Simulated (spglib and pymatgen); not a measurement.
BaZnP₂O₇ structure problem

An unreduced description of a crystal follows.

```cif
data_Ba2O14P4Zn2
_chemical_formula_sum 'Ba2 O14 P4 Zn2'
_space_group_name_H-M_alt 'P 1'
_space_group_IT_number 1
_cell_length_a 9.60879
_cell_length_b 7.68512
_cell_length_c 7.59433
_cell_angle_alpha 77.269
_cell_angle_beta 33.959
_cell_angle_gamma 81.737
loop_
_space_group_symop_operation_xyz
  'x, y, z'
loop_
_atom_site_label
_atom_site_type_symbol
_atom_site_fract_x
_atom_site_fract_y
_atom_site_fract_z
_atom_site_occupancy
Ba1 Ba 0.37344 0.61340 0.23994 1
Ba2 Ba 0.77304 0.48240 0.28074 1
O1 O 0.36194 0.30020 0.50524 1
O2 O 0.84174 0.13210 0.85944 1
O3 O 0.27774 0.62950 0.70584 1
O4 O 0.64544 0.34390 0.80354 1
O5 O 0.30474 0.96370 0.66124 1
O6 O 0.78454 0.79560 0.01544 1
O7 O 0.12044 0.34470 0.32854 1
O8 O 0.50104 0.75190 0.71714 1
O9 O 0.00324 0.15380 0.09874 1
O10 O 0.14324 0.94200 0.42194 1
O11 O 0.45804 0.14530 0.72444 1
O12 O 0.86874 0.46630 0.81484 1
O13 O 0.68844 0.95050 0.79624 1
O14 O 0.02604 0.75110 0.19214 1
P1 P 0.27794 0.15180 0.75004 1
P2 P 0.86854 0.94400 0.77064 1
P3 P 0.27494 0.76610 0.82624 1
P4 P 0.87154 0.32970 0.69444 1
Zn1 Zn 0.77544 0.94180 0.44774 1
Zn2 Zn 0.37104 0.15400 0.07294 1
```

### Question
Reduce this cell to its standard setting and name the space group.

### Answer
Triclinic, point group -1, Pearson symbol aP22; the primitive cell holds 22 atoms. Sites, in one of the equivalent choices of origin:

Space group P-1 (No. 2); a = 5.381 Å, b = 7.594 Å, c = 7.685 Å, α = 102.73°, β = 93.12°, γ = 94.00°

```json
[
 {"atom": "Ba", "site": "2i", "symmetry": "1", "x": "0.1998", "y": "0.2798", "z": "0.4345"},
 {"atom": "Zn", "site": "2i", "symmetry": "1", "x": "0.2022", "y": "0.1104", "z": "0.8939"},
 {"atom": "P", "site": "2i", "symmetry": "1", "x": "0.7047", "y": "0.3056", "z": "0.1039"},
 {"atom": "P", "site": "2i", "symmetry": "1", "x": "0.2983", "y": "0.7676", "z": "0.2818"},
 {"atom": "O", "site": "2i", "symmetry": "1", "x": "0.2113", "y": "0.5336", "z": "0.7477"},
 {"atom": "O", "site": "2i", "symmetry": "1", "x": "0.4300", "y": "0.2316", "z": "0.1059"},
 {"atom": "O", "site": "2i", "symmetry": "1", "x": "0.2955", "y": "0.6500", "z": "0.4184"},
 {"atom": "O", "site": "2i", "symmetry": "1", "x": "0.2685", "y": "0.6324", "z": "0.0842"},
 {"atom": "O", "site": "2i", "symmetry": "1", "x": "0.4528", "y": "0.1154", "z": "0.7032"},
 {"atom": "O", "site": "2i", "symmetry": "1", "x": "0.0722", "y": "0.8846", "z": "0.2960"},
 {"atom": "O", "site": "2i", "symmetry": "1", "x": "0.8848", "y": "0.1511", "z": "0.0974"}
]
```

Coordinates from mp-14345 of the Materials Project (computed, not measured). (spglib and pymatgen; tolerance 0.01 Å.)
